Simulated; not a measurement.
Input (CCSDT(Q)/cc-pVDZ):

Input for the program:
```yaml
crystal:
  periodic: [false, false, false]
  atoms:
    - {symbol: Ge, position_ang: [1.24233723, -0.13126437, 0.03014711]}
    - {symbol: Ge, position_ang: [-1.22778849, 0.13079137, -0.03407759]}
    - {symbol: H, position_ang: [2.23080058, 0.99309181, 0.38410439]}
    - {symbol: H, position_ang: [1.98707718, -1.45318348, -0.22365333]}
    - {symbol: H, position_ang: [-1.55764210, -0.19881266, 1.42488411]}
    - {symbol: H, position_ang: [-1.43797118, 1.59091929, -0.41825859]}
    - {symbol: H, position_ang: [-1.68782414, -0.91687896, -1.04130120]}
basis:
  gaussian:
    orbitals: cc-pVDZ
total_charge: 1
magnetization: {spin_polarized: false}
correlation: {method: ccsdt_q, electrons: outside_noble_gas}
```

Output:

```
Functional definition: HF
integrals: 0.11 GiB planned
1587 factors; integrals over basis functions are off by at most 2.4e-7 eV
mean field: 0.53 GiB planned
mean field evaluation 1: about -113015.9227 eV, gradient 1.2e1 eV
mean field evaluation 2: about -113015.9262 eV, gradient 1.2e1 eV
mean field evaluation 4: about -113016.7640 eV, gradient 1.1e0 eV
mean field evaluation 8: about -113016.7709 eV, gradient 3.1e-5 eV
mean field evaluation 16: about -113016.7705 eV, gradient 1.9e-1 eV
mean field -113016.77094266 eV, -4153.2897266241 hartree, gradient 2.4e-6 eV, S^2 0.000000; 0 other end points of the search recorded, 0 dependent functions left out
28 core orbitals not correlated
reference -113016.77094266 eV, -4153.2897266241 hartree; 6, 6 occupied and 45, 45 virtual orbitals, 1587 factors
second order -4.69392137 eV of doubles, -0.00000000 eV of singles
coupled cluster: 0.57 GiB planned
cycle   1  -5.57297718 eV  change   -8.8e-1 eV  update   7.8e-2
cycle   2  -6.02411899 eV  change   -4.5e-1 eV  update   3.2e-2
cycle   3  -6.06569311 eV  change   -4.2e-2 eV  update   1.1e-2
cycle   4  -6.06898919 eV  change   -3.3e-3 eV  update   4.9e-3
cycle   5  -6.06945087 eV  change   -4.6e-4 eV  update   2.4e-3
cycle   6  -6.06858276 eV  change    8.7e-4 eV  update   1.0e-3
cycle   7  -6.06830931 eV  change    2.7e-4 eV  update   4.1e-4
cycle   8  -6.06863185 eV  change   -3.2e-4 eV  update   1.7e-4
cycle   9  -6.06868981 eV  change   -5.8e-5 eV  update   5.3e-5
cycle  10  -6.06863778 eV  change    5.2e-5 eV  update   2.0e-5
cycle  11  -6.06863064 eV  change    7.1e-6 eV  update   8.8e-6
cycle  12  -6.06863486 eV  change   -4.2e-6 eV  update   2.9e-6
cycle  13  -6.06863837 eV  change   -3.5e-6 eV  update   1.3e-6
cycle  14  -6.06864072 eV  change   -2.4e-6 eV  update   5.6e-7
cycle  15  -6.06864119 eV  change   -4.7e-7 eV  update   2.7e-7
perturbative correction -0.00490105 eV, -0.0001801102 hartree
Total energy: -113022.84448490 eV, -4153.5129251845 hartree
```
